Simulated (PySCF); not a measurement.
Gas-phase reaction: GaH₃ + O₂ = GaOH + H₂O

Energies from PySCF, thermal terms from the rigid-rotor harmonic-oscillator model, ideal gas at 1 bar. † marks an energy on the PBE0/def2-TZVP geometry and frequencies. Open shells (unrestricted): O₂ (multiplicity 3); the rest are closed-shell singlets. Ga: all electrons, no relativistic terms. GaH₃, GaOH: computed as isolated molecules; such fragments, hydroxides, amides, oligomers or adducts are transient or little studied in the gas.

ωB97M-V/def2-TZVP† gives ΔH°(298 K) = -499 kJ.

### Question
What do r2SCAN/def2-TZVP†, PBE0/def2-QZVP†, M06-2X/def2-TZVP† give?

### Answer
r2SCAN/def2-TZVP†: -460 kJ; PBE0/def2-QZVP†: -493 kJ; M06-2X/def2-TZVP†: -522 kJ. For scale, ΔH°(298 K) is -499 kJ at this level, -464 kJ at ωB97X-V/def2-TZVP†, and runs from -842 to -371 kJ over the 19 levels computed.
